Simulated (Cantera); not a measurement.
**Reactions in the system F-Li-N**

Standard-state values (1 bar) from the NASA 1993 polynomials, evaluated with Cantera. Values are per mole of reaction as written; species without (g) are pure solids or liquids, kept so even where they would boil at 1 bar.

3 LiF(g) + N2(g) → NF3(g) + Li3N

```json
[
 {"T (K)": "300", "ΔH° (kJ)": "726.1", "ΔS° (J/K)": "-468.9", "ΔG° (kJ)": "866.8", "log10 K": "-150.93"},
 {"T (K)": "400", "ΔH° (kJ)": "727.5", "ΔS° (J/K)": "-465.0", "ΔG° (kJ)": "913.6", "log10 K": "-119.30"},
 {"T (K)": "500", "ΔH° (kJ)": "730.3", "ΔS° (J/K)": "-459.0", "ΔG° (kJ)": "959.8", "log10 K": "-100.26"},
 {"T (K)": "600", "ΔH° (kJ)": "734.1", "ΔS° (J/K)": "-452.1", "ΔG° (kJ)": "1005.3", "log10 K": "-87.52"},
 {"T (K)": "700", "ΔH° (kJ)": "738.9", "ΔS° (J/K)": "-444.7", "ΔG° (kJ)": "1050.2", "log10 K": "-78.36"},
 {"T (K)": "800", "ΔH° (kJ)": "744.6", "ΔS° (J/K)": "-437.0", "ΔG° (kJ)": "1094.2", "log10 K": "-71.45"},
 {"T (K)": "900", "ΔH° (kJ)": "751.2", "ΔS° (J/K)": "-429.3", "ΔG° (kJ)": "1137.6", "log10 K": "-66.02"},
 {"T (K)": "1000", "ΔH° (kJ)": "758.6", "ΔS° (J/K)": "-421.5", "ΔG° (kJ)": "1180.1", "log10 K": "-61.64"}
]
```
